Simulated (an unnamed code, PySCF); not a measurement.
Reaction (SMILES): CCC=O → [CH2]CC=O + H atom (the C-H bond at the site shown breaks; other sites are not compared here)
Geometries: B3LYP-D3(BJ)/def2-TZVP minima from the unnamed code, one conformer each, not searched for the lowest.

Property: bond dissociation energy (enthalpy at 298 K, with B3LYP-D3(BJ) rigid-rotor harmonic-oscillator terms from PySCF), in kcal/mol. Valence correlation only, unless marked. Open shells are spin-unrestricted. Spin-orbit coupling is left out. No relativistic terms. CBS(X,Y): correlation extrapolated as X^-3; Hartree-Fock from the larger set. [CCSD(T)-MP2]/basis is that difference in the basis named.

```json
[
 {"level": "revPBE-D4/def2-TZVPD", "program": "unnamed code + dftd4", "bond dissociation energy (kcal/mol)": "96.5", "minus last row": "-5.6"},
 {"level": "PBE0-D3(BJ)/def2-TZVPD", "program": "unnamed code + dftd3", "bond dissociation energy (kcal/mol)": "97.6", "minus last row": "-4.5"},
 {"level": "r2SCANh/def2-TZVPD", "program": "unnamed code", "bond dissociation energy (kcal/mol)": "95.8", "minus last row": "-6.3"},
 {"level": "HSE06-D3(BJ)/def2-TZVPD", "program": "unnamed code + dftd3", "bond dissociation energy (kcal/mol)": "97.6", "minus last row": "-4.5"},
 {"level": "CAM-B3LYP-D4/def2-TZVPD", "program": "unnamed code + dftd4", "bond dissociation energy (kcal/mol)": "99.8", "minus last row": "-2.3"},
 {"level": "CAM-B3LYP/def2-TZVPD", "program": "unnamed code", "bond dissociation energy (kcal/mol)": "99.6", "minus last row": "-2.5"},
 {"level": "RPA@PBE/cc-pVQZ", "program": "unnamed code", "bond dissociation energy (kcal/mol)": "100.5", "minus last row": "-1.6"},
 {"level": "RI-MP2/CBS(aug-cc-pVTZ,aug-cc-pVQZ)", "program": "unnamed code", "bond dissociation energy (kcal/mol)": "101.9", "minus last row": "-0.2"},
 {"level": "CCSD(T)/aug-cc-pVTZ", "program": "unnamed code", "bond dissociation energy (kcal/mol)": "101.0", "minus last row": "-1.1"},
 {"level": "RI-MP2/CBS(aug-cc-pVTZ,aug-cc-pVQZ)+[CCSD(T)-MP2]/aug-cc-pVTZ", "program": "unnamed code", "bond dissociation energy (kcal/mol)": "102.1", "minus last row": "0.0"}
]
```
